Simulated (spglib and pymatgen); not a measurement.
# Y₅Ga₃ in P4/ncc

Space group P4/ncc, origin choice 1 (No. 130); a = 7.646 Å, b = 7.646 Å, c = 14.164 Å, α = 90.00°, β = 90.00°, γ = 90.00°

```tsv
atom	site	symmetry	x	y	z
Y	16g	1	0.3324	0.3283	0.1035
Y	4c	4..	0.0000	0.5000	0.2462
Ga	8f	..2	0.1217	0.1217	0.2500
Ga	4c	4..	0.0000	0.5000	0.0016
```

Q: Generate every atomic position in the conventional cell.

A: 32 atoms, in fractional coordinates:

```csv
atom,x,y,z
Y,0.1676,0.1717,0.8965
Y,0.1676,0.8283,0.3965
Y,0.1717,0.1676,0.6035
Y,0.1717,0.8324,0.1035
Y,0.3283,0.3324,0.3965
Y,0.3283,0.6676,0.8965
Y,0.3324,0.3283,0.1035
Y,0.3324,0.6717,0.6035
Y,0.6676,0.3283,0.6035
Y,0.6676,0.6717,0.1035
Y,0.6717,0.3324,0.8965
Y,0.6717,0.6676,0.3965
Y,0.8283,0.1676,0.1035
Y,0.8283,0.8324,0.6035
Y,0.8324,0.1717,0.3965
Y,0.8324,0.8283,0.8965
Y,0.0000,0.5000,0.2462
Y,0.0000,0.5000,0.7462
Y,0.5000,0.0000,0.2538
Y,0.5000,0.0000,0.7538
Ga,0.1217,0.1217,0.2500
Ga,0.1217,0.8783,0.7500
Ga,0.3783,0.3783,0.7500
Ga,0.3783,0.6217,0.2500
Ga,0.6217,0.3783,0.2500
Ga,0.6217,0.6217,0.7500
Ga,0.8783,0.1217,0.7500
Ga,0.8783,0.8783,0.2500
Ga,0.0000,0.5000,0.0016
Ga,0.0000,0.5000,0.5016
Ga,0.5000,0.0000,0.4984
Ga,0.5000,0.0000,0.9984
```

Structure: Materials Project mp-672256, relaxed with DFT. Worked out with spglib and pymatgen to 0.01 Å.
